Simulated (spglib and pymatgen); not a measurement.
Input:

```yaml
crystal:
  lattice:
    - [2.21096, -5.03097, 0.00000]
    - [2.21096, 5.03097, 0.00000]
    - [0.00000, 0.00000, 8.21319]
  atoms:
    - { symbol: Ce, position: [0.06584, 0.93416, 0.25000] }
    - { symbol: Ce, position: [0.93416, 0.06584, 0.75000] }
    - { symbol: In, position: [0.35663, 0.64337, 0.05026] }
    - { symbol: In, position: [0.64337, 0.35663, 0.94974] }
    - { symbol: In, position: [0.64337, 0.35663, 0.55026] }
    - { symbol: In, position: [0.35663, 0.64337, 0.44974] }
    - { symbol: Rh, position: [0.78615, 0.21385, 0.25000] }
    - { symbol: Rh, position: [0.21385, 0.78615, 0.75000] }
```

Task: Determine the space group and list the independent atoms.

Result: Orthorhombic, point group mmm, Pearson symbol oS16; the primitive cell holds 8 atoms. Sites, in one of the equivalent choices of origin:

Space group Cmcm (No. 63); a = 4.422 Å, b = 10.062 Å, c = 8.213 Å, α = β = γ = 90.00°

| atom | site | symmetry | x | y | z |
|---|---|---|---|---|---|
| Ce | 4c | m2m | 0.0000 | 0.0658 | 0.2500 |
| In | 8f | m.. | 0.0000 | 0.3566 | 0.0503 |
| Rh | 4c | m2m | 0.0000 | 0.2138 | 0.7500 |

Coordinates from mp-1206576 of the Materials Project (computed, not measured). Worked out with spglib and pymatgen to 0.01 Å.
